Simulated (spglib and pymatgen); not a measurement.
## EuGa₂: one structure

This cell was written in a non-standard basis with a shifted origin.

```
EuGa2
1.0
   -4.55740     0.00000     7.67277
    0.00000     0.00000     7.67277
   -4.55740     7.55421     0.00000
Eu Ga
4 8
Cartesian
 -4.98502   1.51862  13.65699
 -7.26372   5.29573   9.82061
 -4.98502   5.29573   6.66572
 -2.70632   1.51862  10.50210
 -7.26372   6.71758  12.76243
 -4.98502   6.71758   3.72390
 -2.70632   0.09677   7.56029
 -4.98502   3.87387  11.39667
 -4.98502   2.94048   8.92604
 -2.70632   3.87387   5.08966
 -0.42762   0.09677   1.25327
 -2.70632   2.94048   7.56029
```

Q: Find the space group, the conventional cell and the occupied Wyckoff positions.

A: Orthorhombic, point group mmm, Pearson symbol oI12; the primitive cell holds 6 atoms. Sites, in one of the equivalent choices of origin:

Space group Imma (No. 74); a = 4.5574 Å, b = 7.5542 Å, c = 7.6728 Å, α = 90.00°, β = 90.00°, γ = 90.00°

```tsv
atom	site	symmetry	x	y	z
Eu	4e	mm2	0.0000	0.2500	0.4556
Ga	8h	m..	0.0000	0.5618	0.1610
```

The structure is the DFT-relaxed one (GGA, GGA+U or r2SCAN) of Materials Project entry mp-22317. By spglib and pymatgen, symprec 0.01 Å.
